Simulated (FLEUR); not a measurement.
# Magnetic state of 1 ML Cr on Os(0001), fcc site, 1 substrate layers from several starts

Aim: find out whether 1 ML Cr on Os(0001), fcc site, 1 substrate layers carries moments, and which collinear order costs least.

Program: FLEUR MaX-R8.1. Level of theory: PBE; all-electron FLAPW film, Dirac cores, scalar-relativistic bands. Results are calculated unless marked as measured.

## 1. Starting point

The cell holds 2 atoms: 1 Os and 1 Cr. Its edges and angles: a = 2.734 Å, b = 2.734 Å, c = 16.125 Å, α = 90.0°, β = 90.0°, γ = 120.0°. Pseudomorphic film on a typed substrate lattice, hard-sphere layer spacings, unrelaxed. Vacuum lies along c.

Coordinates:

```xyz
2
Lattice="2.7341 0.0000 0.0000 -1.3671 2.3678 0.0000 0.0000 0.0000 16.1249" Properties=species:S:1:pos:R:3
Os    0.0000    0.0000    7.0000
Cr    1.3671    0.7893    9.1249
```

## 2. Start 1: ferro +

The parallel start is the test of whether parallel moments hold.

inpgen writes inp.xml from crystal.txt; cutoffs, mixing, functional, smearing and local orbitals are then set in the file. The k list default-1 (kpts.xml, not shown) is a Γ-centred 12×12×1 mesh; where the ranks do not divide the number of points, some are split in two of half the weight.

The input, inp.xml:

```
<?xml version="1.0" encoding="UTF-8" standalone="no"?>
<fleurInput fleurInputVersion="0.39">
   <comment>
      CrOs
   </comment>
   <calculationSetup>
      <cutoffs Kmax="3.6" Gmax="10.8" GmaxXC="10.8" numbands="0"/>
      <scfLoop itmax="120" minDistance="0.00002" maxIterBroyd="15" imix="Anderson" alpha="0.03" precondParam="0.0" spinf="2.0" sdNocoIR="T"/>
      <coreElectrons ctail="T" frcor="F" kcrel="0" coretail_lmax="0"/>
      <xcFunctional name="pbe" relativisticCorrections="F"/>
      <magnetism jspins="2"/>
      <soc l_soc="F" theta="0.0" phi="0.0" spav="F"/>
      <expertModes spex="0" secvar="F"/>
      <geometryOptimization l_f="F" forcealpha="1.0" forcemix="BFGS" epsdisp="0.00001" epsforce="0.00001"/>
      <ldaU l_linMix="F" mixParam="0.05" spinf="1.0"/>
   </calculationSetup>
   <cell>
      <bzIntegration valenceElectrons="28.0" mode="hist" fermiSmearingEnergy="0.00293995">
         <kPointListSelection listName="default-1"/>
         <xi:include xmlns:xi="http://www.w3.org/2001/XInclude" href="kpts.xml"> </xi:include>
      </bzIntegration>
      <xi:include xmlns:xi="http://www.w3.org/2001/XInclude" href="sym.xml"> </xi:include>
      <filmLattice scale="1.0" dVac="9.58" dTilda="12.08">
         <bravaisMatrixFilm>
            <row-1>    5.1667001356448914     0.0000000143052268</row-1>
            <row-2>   -2.5833500802096001     4.4744935640505812</row-2>
         </bravaisMatrixFilm>
         <vacuumEnergyParameters vacuum="1" spinUp="-.25" spinDown="-.25"/>
         <vacuumEnergyParameters vacuum="2" spinUp="-.25" spinDown="-.25"/>
      </filmLattice>
   </cell>
   <atomSpecies>
      <species name="Osmium (Os)" element="Os" atomicNumber="76">
         <mtSphere radius="2.38" gridPoints="787" logIncrement="0.017"/>
         <atomicCutoffs lmax="8" lnonsphr="6"/>
         <electronConfig flipSpins="F">
            <coreConfig>(1s1/2) (2s1/2) (2p1/2) (2p3/2) (3s1/2) (3p1/2) (3p3/2) (4s1/2) (3d3/2) (3d5/2) (4p1/2) (4p3/2) (5s1/2) (4d3/2) (4d5/2) (4f5/2) (4f7/2)</coreConfig>
            <valenceConfig>(5p1/2) (5p3/2) (6s1/2) (5d3/2) (5d5/2)</valenceConfig>
            <stateOccupation state="(5d3/2)" spinUp="1.200000" spinDown="1.200000"/>
            <stateOccupation state="(5d5/2)" spinUp="1.800000" spinDown="1.800000"/>
         </electronConfig>
         <energyParameters s="6" p="6" d="5" f="5"/>
         <lo type="SCLO" l="1" n="5" eDeriv="0"/>
      </species>
      <species name="Chromium (2.500" element="Cr" atomicNumber="24">
         <mtSphere radius="2.38" gridPoints="787" logIncrement="0.015"/>
         <atomicCutoffs lmax="8" lnonsphr="6"/>
         <electronConfig flipSpins="F">
            <coreConfig>(1s1/2) (2s1/2) (2p1/2) (2p3/2)</coreConfig>
            <valenceConfig>(3s1/2) (3p1/2) (3p3/2) (4s1/2) (3d3/2) (3d5/2)</valenceConfig>
            <stateOccupation state="(4s1/2)" spinUp="0.5" spinDown="0.5"/>
            <stateOccupation state="(3d3/2)" spinUp="1.0" spinDown="1.0"/>
            <stateOccupation state="(3d5/2)" spinUp="2.75" spinDown="0.25"/>
         </electronConfig>
         <energyParameters s="4" p="4" d="3" f="4"/>
         <lo type="SCLO" l="0" n="3" eDeriv="0"/>
         <lo type="SCLO" l="1" n="3" eDeriv="0"/>
      </species>
   </atomSpecies>
   <atomGroups>
      <atomGroup species="Osmium (Os)">
         <filmPos label="                   1">.0000000000 .0000000000 -2.0077129925</filmPos>
         <force calculate="T" relaxXYZ="TTT"/>
      </atomGroup>
      <atomGroup species="Chromium (2.500">
         <filmPos label="                   2">-1.000/3.000 1.000/3.000 2.0077129925</filmPos>
         <force calculate="T" relaxXYZ="TTT"/>
      </atomGroup>
   </atomGroups>
   <output dos="F" band="F" slice="F">
      <bandDOS minEnergy="-.5*Htr" maxEnergy="0.5*Htr" sigma="0.015" storeEVData="T"/>
      <plotting iplot="0" polar="F">
         <plot TwoD="T" vec1="  1.0  0.0  0.0" vec2="  0.0  1.0  0.0" vec3="  0.0  0.0  1.0" zero="  0.0  0.0 -0.5" file="plot"/>
      </plotting>
      <moessbauerParams electricFieldGradient="F" isomerShift="F" coreHyperfine="F" valenceHyperfine="F"/>
   </output>
</fleurInput>
```

The input, crystal.txt:

```
CrOs
&input film=T cartesian=F /
2.73409996739  0.00000000757  0.00000000000
-1.36704999025  2.36780002446  0.00000000000
0.00000000000  0.00000000000  1.00000000000
1.8897261246
1.0 1.0 1.0

2
76 0.00000000000  0.00000000000  -2.00771299250
24 0.66666666667  0.33333333333  2.00771299250 : 2.500

&kpt div1=12 div2=12 div3=1 gamma=T /
```

Run with:

```sh
OMP_NUM_THREADS=1 inpgen -f crystal.txt > inpgen.log  # inp.xml is then edited as shown
OMP_NUM_THREADS=1 mpirun -n 2 fleur_MPI > fleur.log
```

What it wrote:

```text
Welcome to FLEUR        (www.flapw.de)
      MaX-Release 8.1          (www.max-centre.eu)

 ========== k-point set info ==========
 Selected k-point list: default-1
 k-point list type: mesh
 0 x 0 x 0
 Number of k points: 20

 ------------Calculation Setup---------------------------
 Number of MPI-tasks      :            2
 Number of PE/node        :            2
 Number of OMP-threads    :            1
 k-points in parallel     :            2
 pe's per k-point         :            1
 No of k-point loops      :           10
 Eigenvalue solver        :       lapack
 Number of basis functions:          249
 Approximate size of matrices (H+S) per k-point:         0.002 GB
 --------------------------------------------------------
 Iteration:     1   Distance:      48.40052612 me/bohr^3
 Iteration:     2   Distance:      22.83654089 me/bohr^3
 Iteration:     3   Distance:      17.17031485 me/bohr^3
 Iteration:     4   Distance:      17.34315920 me/bohr^3
 Iteration:     5   Distance:       9.97807447 me/bohr^3
 Iteration:     6   Distance:       7.12375134 me/bohr^3
 Iteration:     7   Distance:       4.14754602 me/bohr^3
 Iteration:     8   Distance:       5.02729652 me/bohr^3
 Iteration:     9   Distance:       2.48000859 me/bohr^3
 Iteration:    10   Distance:       2.13631114 me/bohr^3
[... 84 iterations left out ...]
 Iteration:    95   Distance:       0.00013658 me/bohr^3
 Iteration:    96   Distance:       0.00015197 me/bohr^3
 Iteration:    97   Distance:       0.00009374 me/bohr^3
 Iteration:    98   Distance:       0.00003405 me/bohr^3
 Iteration:    99   Distance:       0.00004229 me/bohr^3
 Iteration:   100   Distance:       0.00005058 me/bohr^3
 Iteration:   101   Distance:       0.00004309 me/bohr^3
 Iteration:   102   Distance:       0.00003222 me/bohr^3
 Iteration:   103   Distance:       0.00002283 me/bohr^3
 Iteration:   104   Distance:       0.00001214 me/bohr^3

 ********************************************************************
 Run finished successfully
 Stop message:
   all done
 ********************************************************************

--- out.xml (last complete iteration) ---
<iteration numberForCurrentRun="  104" overallNumber="  104">
         [... left out ...]
         <bandgap value="0.0000000000" units="eV"/>
         <sumValenceSingleParticleEnergies value="-30.6130463963" units="Htr"/>
         <FermiEnergy value="-0.1700455250" units="Htr"/>
         <valenceDensity>
            <mtCharges spin="1">
               <mtCharge atomType="1" total="5.8382146" s="0.2144860" p="3.1069158" d="2.4939338" f="0.0180431"/>
               <mtCharge atomType="2" total="6.5738964" s="1.1701908" p="3.1390430" d="2.2490605" f="0.0119083"/>
            </mtCharges>
            <mtCharges spin="2">
               <mtCharge atomType="1" total="5.9419952" s="0.2168788" p="3.1004768" d="2.6020932" f="0.0178662"/>
               <mtCharge atomType="2" total="6.0727006" s="1.1658181" p="3.1212423" d="1.7705111" f="0.0116262"/>
            </mtCharges>
            <spinDependentCharge spin="1" total="14.2454056" interstitial="1.6865467" mtSpheres="12.4121110" vacuum1="0.0677992" vacuum2="0.0789487"/>
            <spinDependentCharge spin="2" total="13.7545947" interstitial="1.6165466" mtSpheres="12.0146958" vacuum1="0.0512134" vacuum2="0.0721389"/>
            <totalCharge value="28.0000002810"/>
         </valenceDensity>
         [... left out ...]
         <allElectronCharges>
            <spinDependentCharge spin="1" total="50.2454055" interstitial="1.6891133" mtSpheres="48.4095297" vacuum1="0.0677992" vacuum2="0.0789633"/>
            <spinDependentCharge spin="2" total="49.7545947" interstitial="1.6191184" mtSpheres="48.0121094" vacuum1="0.0512134" vacuum2="0.0721535"/>
            <totalCharge value="100.0000002069"/>
         </allElectronCharges>
         <magneticMomentsInMTSpheres units="muBohr">
            <globalMagMoment atomType="1" vec="0.00000   0.00000  -0.10378"/>
            <localMagMoment atomType="1" vec="0.00000   0.00000  -0.10378"/>
            <globalMagMoment atomType="2" vec="0.00000   0.00000   0.50120"/>
            <localMagMoment atomType="2" vec="0.00000   0.00000   0.50120"/>
         </magneticMomentsInMTSpheres>
         <moessbauerParams unitsHFF="kG" unitsIS="e/bohr^3" unitsEFG="Htr/bohr^2">
         </moessbauerParams>
         <totalEnergy value="   -18332.7725045617" units="Htr">
            <sumOfEigenvalues value="   -11263.9693022016">
               <coreElectrons value="-11233.3562558052"/>
               <valenceElectrons value="-30.6130463963"/>
            </sumOfEigenvalues>
            <densityCoulombPotentialIntegral value="-31438.4522247402"/>
            <densityEffectivePotentialIntegral value="-31947.9388840831"/>
            <chargeDenXCDenIntegral value="-389.7967528476"/>
            <FockExchangeEnergyValence value="0.0000000000"/>
            <FockExchangeEnergyCore value="0.0000000000"/>
            <atomTypeDependentContributions atomType="1">
               <electronNucleiInteractionDifferentMTs value="21628.2838167376"/>
               <MadelungTerm value="-25.9593107209"/>
            </atomTypeDependentContributions>
            <atomTypeDependentContributions atomType="2">
               <electronNucleiInteractionDifferentMTs value="1248.9443865278"/>
               <MadelungTerm value="-4.5317072394"/>
            </atomTypeDependentContributions>
            <tkbTimesEntropy value="0.0029589558"/>
            <freeEnergy value="-18332.7754635175"/>
            <extrapolationTo0K value="-18332.7739840396"/>
         </totalEnergy>
         <densityConvergence units="me/bohr^3">
            <chargeDensity spin="1" distance="0.0000061690"/>
            <chargeDensity spin="2" distance="0.0000085343"/>
            <overallChargeDensity distance="0.0000121372"/>
            <spinDensity distance="0.0000086297"/>
         </densityConvergence>
      </iteration>
```

The job ended after 2.4 min (2 MPI ranks of Arm Neoverse V1, shared host; peak memory 0.18 GiB; 4.8 min of CPU time).

This step gave:

```yaml
free_energy: -498860.2341 eV
program_s_band_gap_on_this_mesh_in_a_metal_only_a_level_spacing: 0 eV
magnetization: 0.4908 μB
final_state: ferromagnetic, with opposed induced moments
largest_moment: 0.5012 μB
```

After 104 cycles the largest moment stands at 0.501 μB.

## 3. Order 2, typed as antiferro q=(0,1/2,0) +-

An opposed order shows whether neighbours prefer unlike signs.

The cell is doubled to 4 atoms to hold this order. The mesh is halved along the doubled vector, so that both cells sample the same points. The k list default-1 (kpts.xml, not shown) is a Γ-centred 12×6×1 mesh.

inp.xml, as its differences from that of step 2:

```diff
@@ -17,3 +17,3 @@
    <cell>
-      <bzIntegration valenceElectrons="28.0" mode="hist" fermiSmearingEnergy="0.00293995">
+      <bzIntegration valenceElectrons="56.0" mode="hist" fermiSmearingEnergy="0.00293995">
          <kPointListSelection listName="default-1"/>
@@ -24,4 +24,4 @@
          <bravaisMatrixFilm>
-            <row-1>    5.1667001356448914     0.0000000143052268</row-1>
-            <row-2>   -2.5833500802096001     4.4744935640505812</row-2>
+            <row-1>    5.1667001972688604     0.0000000000000000</row-1>
+            <row-2>   -5.1667001972688604     8.9489870356557599</row-2>
          </bravaisMatrixFilm>
@@ -58,2 +58,16 @@
       </species>
+      <species name="Chromium (-2.500" element="Cr" atomicNumber="24">
+         <mtSphere radius="2.38" gridPoints="787" logIncrement="0.015"/>
+         <atomicCutoffs lmax="8" lnonsphr="6"/>
+         <electronConfig flipSpins="F">
+            <coreConfig>(1s1/2) (2s1/2) (2p1/2) (2p3/2)</coreConfig>
+            <valenceConfig>(3s1/2) (3p1/2) (3p3/2) (4s1/2) (3d3/2) (3d5/2)</valenceConfig>
+            <stateOccupation state="(4s1/2)" spinUp="0.5" spinDown="0.5"/>
+            <stateOccupation state="(3d3/2)" spinUp="1.0" spinDown="1.0"/>
+            <stateOccupation state="(3d5/2)" spinUp="0.25" spinDown="2.75"/>
+         </electronConfig>
+         <energyParameters s="4" p="4" d="3" f="4"/>
+         <lo type="SCLO" l="0" n="3" eDeriv="0"/>
+         <lo type="SCLO" l="1" n="3" eDeriv="0"/>
+      </species>
    </atomSpecies>
@@ -64,4 +78,12 @@
       </atomGroup>
+      <atomGroup species="Osmium (Os)">
+         <filmPos label="                   2">.0000000000 1.000/2.000 -2.0077129925</filmPos>
+         <force calculate="T" relaxXYZ="TTT"/>
+      </atomGroup>
       <atomGroup species="Chromium (2.500">
-         <filmPos label="                   2">-1.000/3.000 1.000/3.000 2.0077129925</filmPos>
+         <filmPos label="                   3">-1.000/3.000 1.000/6.000 2.0077129925</filmPos>
+         <force calculate="T" relaxXYZ="TTT"/>
+      </atomGroup>
+      <atomGroup species="Chromium (-2.500">
+         <filmPos label="                   4">-1.000/3.000 -1.000/3.000 2.0077129925</filmPos>
          <force calculate="T" relaxXYZ="TTT"/>
```

The input, crystal.txt:

```
CrOs
&input film=T cartesian=F /
2.73410000000  0.00000000000  0.00000000000
-2.73410000000  4.73560000000  0.00000000000
0.00000000000  0.00000000000  1.00000000000
1.8897261246
1.0 1.0 1.0

4
76 0.00000000000  0.00000000000  -2.00771299250
76 0.00000000000  0.50000000000  -2.00771299250
24 0.66666650000  0.16666650000  2.00771299250 : 2.500
24 0.66666650000  0.66666650000  2.00771299250 : -2.500

&kpt div1=12 div2=6 div3=1 gamma=T /
```

What it wrote:

```text
[banner, memory and clock lines left out]
Welcome to FLEUR        (www.flapw.de)
      MaX-Release 8.1          (www.max-centre.eu)

 ========== k-point set info ==========
 Selected k-point list: default-1
 k-point list type: mesh
 12 x 6 x 1
 Number of k points: 38

 ------------Calculation Setup---------------------------
 Number of PE/node        :            2
 Number of OMP-threads    :            1
 k-points in parallel     :            2
 pe's per k-point         :            1
 No of k-point loops      :           19
 Eigenvalue solver        :       lapack
 Number of basis functions:          482
 Approximate size of matrices (H+S) per k-point:         0.007 GB
 Iteration:     1   Distance:      48.15330810 me/bohr^3
 Iteration:     2   Distance:      21.41249665 me/bohr^3
 Iteration:     3   Distance:      18.42763686 me/bohr^3
 Iteration:     4   Distance:       7.86315128 me/bohr^3
 Iteration:     5   Distance:       7.86887650 me/bohr^3
 Iteration:     6   Distance:       8.05845593 me/bohr^3
 Iteration:     7   Distance:       4.99093785 me/bohr^3
 Iteration:     8   Distance:       3.99356653 me/bohr^3
 Iteration:     9   Distance:       2.14849270 me/bohr^3
 Iteration:    10   Distance:       2.26276128 me/bohr^3
[... 27 iterations left out ...]
 Iteration:    38   Distance:       0.00054773 me/bohr^3
 Iteration:    39   Distance:       0.00034489 me/bohr^3
 Iteration:    40   Distance:       0.00019136 me/bohr^3
 Iteration:    41   Distance:       0.00019172 me/bohr^3
 Iteration:    42   Distance:       0.00004917 me/bohr^3
 Iteration:    43   Distance:       0.00002134 me/bohr^3
 Iteration:    44   Distance:       0.00002209 me/bohr^3
 Iteration:    45   Distance:       0.00002175 me/bohr^3
 Iteration:    46   Distance:       0.00002107 me/bohr^3
 Iteration:    47   Distance:       0.00001473 me/bohr^3

 ********************************************************************
 Run finished successfully
 Stop message:
   all done
 ********************************************************************

--- out.xml (last complete iteration) ---
<iteration numberForCurrentRun="   47" overallNumber="   47">
         [... left out ...]
         <bandgap value="0.0218351147" units="eV"/>
         <sumValenceSingleParticleEnergies value="-61.3340350552" units="Htr"/>
         <FermiEnergy value="-0.1724601599" units="Htr"/>
         <valenceDensity>
            <mtCharges spin="1">
               <mtCharge atomType="1" total="5.9267903" s="0.2159193" p="3.1040336" d="2.5838096" f="0.0182226"/>
               <mtCharge atomType="2" total="5.8612619" s="0.2171999" p="3.1002562" d="2.5214051" f="0.0179171"/>
               <mtCharge atomType="3" total="7.6409929" s="1.1874031" p="3.1437534" d="3.2955801" f="0.0109236"/>
               <mtCharge atomType="4" total="5.0240808" s="1.1472987" p="3.1154022" d="0.7448486" f="0.0128065"/>
            </mtCharges>
            <mtCharges spin="2">
               <mtCharge atomType="1" total="5.8612618" s="0.2172000" p="3.1002562" d="2.5214051" f="0.0179171"/>
               <mtCharge atomType="2" total="5.9267902" s="0.2159192" p="3.1040335" d="2.5838096" f="0.0182226"/>
               <mtCharge atomType="3" total="5.0240809" s="1.1472987" p="3.1154022" d="0.7448487" f="0.0128065"/>
               <mtCharge atomType="4" total="7.6409930" s="1.1874031" p="3.1437533" d="3.2955802" f="0.0109236"/>
            </mtCharges>
            <spinDependentCharge spin="1" total="28.0000004" interstitial="3.2673281" mtSpheres="24.4531259" vacuum1="0.1264082" vacuum2="0.1531382"/>
            <spinDependentCharge spin="2" total="28.0000001" interstitial="3.2673279" mtSpheres="24.4531259" vacuum1="0.1264082" vacuum2="0.1531382"/>
            <totalCharge value="56.0000005554"/>
         </valenceDensity>
         [... left out ...]
         <magneticMomentsInMTSpheres units="muBohr">
            <globalMagMoment atomType="1" vec="0.00000   0.00000   0.06552"/>
            <localMagMoment atomType="1" vec="0.00000   0.00000   0.06552"/>
            <globalMagMoment atomType="2" vec="0.00000   0.00000  -0.06552"/>
            <localMagMoment atomType="2" vec="0.00000   0.00000  -0.06552"/>
            <globalMagMoment atomType="3" vec="0.00000   0.00000   2.61691"/>
            <localMagMoment atomType="3" vec="0.00000   0.00000   2.61691"/>
            <globalMagMoment atomType="4" vec="0.00000   0.00000  -2.61691"/>
            <localMagMoment atomType="4" vec="0.00000   0.00000  -2.61691"/>
         </magneticMomentsInMTSpheres>
         [... left out ...]
         <totalEnergy value="   -36665.5621073289" units="Htr">
            <sumOfEigenvalues value="   -22528.0212713986">
               <coreElectrons value="-22466.6872363434"/>
               <valenceElectrons value="-61.3340350552"/>
            </sumOfEigenvalues>
            <densityCoulombPotentialIntegral value="-62877.1732510310"/>
            <densityEffectivePotentialIntegral value="-63896.3949632437"/>
            <chargeDenXCDenIntegral value="-779.7780746038"/>
            <FockExchangeEnergyValence value="0.0000000000"/>
            <FockExchangeEnergyCore value="0.0000000000"/>
         [... left out ...]
            <tkbTimesEntropy value="0.0032118628"/>
            <freeEnergy value="-36665.5653191917"/>
            <extrapolationTo0K value="-36665.5637132603"/>
         </totalEnergy>
         <densityConvergence units="me/bohr^3">
            <chargeDensity spin="1" distance="0.0000086378"/>
            <chargeDensity spin="2" distance="0.0000089014"/>
            <overallChargeDensity distance="0.0000095202"/>
            <spinDensity distance="0.0000147329"/>
         </densityConvergence>
      </iteration>
```

Wall time 7.5 min (2 MPI ranks); peak memory 0.84 GiB; 15 min of CPU time.

Spin moment in the muffin-tin sphere by atom:

```csv
atom,spin moment in the muffin-tin sphere (μB)
Os1,0.07
Os2,-0.07
Cr3,2.62
Cr4,-2.62
```

This step gave:

- free energy: -997720.8598 eV
- program's band gap on this mesh (in a metal only a level spacing): 0.02184 eV
- magnetization: 0 μB
- final state: antiferromagnetic

It lies 196 meV a seeded atom under the first start, and its largest moment is 2.62 μB against 0.501 μB.

[end of part 1 of 2]

[Logs and program files are shortened in this print: banners, set-up blocks, solver, clock and traceback lines can be left out without a mark of their own.]

[Logs are printed without paths, hosts, clocks, repeated set-up lines and the standing remarks that a program may print on its own settings, such as how far it seeks lower states.]

[Hosts, paths, dates, database ids (printed as entryN), source tags and the programs' standing remarks are cut or masked in the printed files.]

[Where a cell is said to come from a database of computed structures, the database is the Materials Project.]
